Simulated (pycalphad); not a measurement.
An equivalent pycalphad script:

```python
from pycalphad import Database, equilibrium, calculate, variables as v
import numpy as np
db = Database('COST507.tdb')
comps = ['MG', 'CU', 'VA']
phases = ['CUMG2', 'FCC_A1', 'HCP_A3', 'LAVES_C15', 'LIQUID']
eq = equilibrium(db, comps, phases, {v.X('CU'): 0.149, v.T: np.arange(1050, 349, -20), v.P: 101325, v.N: 1}, output=['HM', 'SM'])
```

Source of the numbers: pycalphad with the COST 507 light-alloy database (1999); pressure 1 atm. The database dates from 1999; later assessments differ in places, in temperatures and in the compounds included. Amounts are mole fractions of atoms. Diffusion is slow at the low end, where real alloys seldom reach equilibrium.

Results at three of the temperatures:

```
T = 970.00 K, P = 101325 Pa, N = 1 mol of atoms
G = -50993 J/mol, H = 24350 J/mol, S = 77.67 J/(mol K)  (SER reference)
chemical potentials (J/mol): Mg -46432, Cu -77044
phase             fraction      x(Mg)      x(Cu)
LIQUID              1.0000     0.8510     0.1490
```

```
T = 670.00 K, P = 101325 Pa, N = 1 mol of atoms
G = -30459 J/mol, H = 5717 J/mol, S = 53.99 J/(mol K)  (SER reference)
chemical potentials (J/mol): Mg -26352, Cu -53917
phase             fraction      x(Mg)      x(Cu)
HCP_A3              0.5533     0.9998   0.000163
CUMG2               0.4467     0.6667     0.3333
```

```
T = 430.00 K, P = 101325 Pa, N = 1 mol of atoms
G = -18873 J/mol, H = -885 J/mol, S = 41.83 J/(mol K)  (SER reference)
chemical potentials (J/mol): Mg -14700, Cu -42710
phase             fraction      x(Mg)      x(Cu)
HCP_A3              0.5530     1.0000   9.14e-07
CUMG2               0.4470     0.6667     0.3333
```

Changes of the phase set, refined by bisection:

```csv
T (°C),phases above,phases below
502.0,LIQUID,HCP_A3 + LIQUID
486.6,HCP_A3 + LIQUID,CUMG2 + HCP_A3
```

Database names, with the compositions (at.%) that they take in these runs: CUMG2: Mg 67 Cu 33. HCP_A3 is hcp.
